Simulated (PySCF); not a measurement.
Level of theory: PBE-D3(BJ)/def2-TZVP // B3LYP-D3(BJ)/def2-TZVP in PySCF 2.14.0. Gas-phase values, no solvent. One relaxed conformer stands for a flexible species; it need not be the lowest. Excitations are Tamm–Dancoff values on a coarser integration grid. The basis has no diffuse functions, so Rydberg states are missing or too high.

Reference species (SMILES): `CC` (neutral, multiplicity 1).

- S1 oscillator strength: 0.000
- T1 excitation (TDA): 8.56 eV
- HOMO–LUMO gap: 8.79 eV
- S1–T1 gap (TDA): 0.32 eV

After one change: the S1 oscillator strength stays essentially unchanged; the T1 excitation (TDA) falls by 0.50 eV; the HOMO–LUMO gap drops by 0.62 eV; the S1–T1 gap (TDA) falls by 0.11 eV.

Problem. Name the change that produced these shifts. The new species is one of these.
A) `CC[SeH]` (C–C–Se–H torsion 63°)
B) `CCC(F)F` (C–C–C–F torsion 179°)
C) `CCC=O` (C–C–C–O torsion 124°)
D) `CCC(N)=O` (C–C–C–O torsion 25°)

Solution. B, `CCC(F)F` (C–C–C–F torsion 179°)
